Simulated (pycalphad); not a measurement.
## Freezing of Mg-Cu-Al alloys with rising Al

Source of the numbers: pycalphad with the COST 507 light-alloy database (1999); pressure 1 atm. The database dates from 1999; later assessments differ in places, in temperatures and in the compounds included. Amounts are mole fractions of atoms.

Scheil-Gulliver runs (no diffusion in the solid, steps of 2 K) beside full equilibrium.

```
alloy                    liquidus (K)  Scheil, half solid (K)  Scheil, 80 % solid (K)  Scheil, invariant end (K)  liquid left at that end  equilibrium solidus (K)
-----------------------  ------------  ----------------------  ----------------------  -------------------------  -----------------------  -----------------------
Mg-6.38Cu-0.34Al (at.%)           865                     800    at the invariant end                        754                     0.27                      754
Mg-6.38Cu-0.51Al (at.%)           865                     799    at the invariant end                        754                     0.38                      754
Mg-6.38Cu-1.02Al (at.%)           863                     798    at the invariant end                        754                     0.31                      754
Mg-6.38Cu-1.36Al (at.%)           862                     797    at the invariant end                        754                     0.27                      754
```
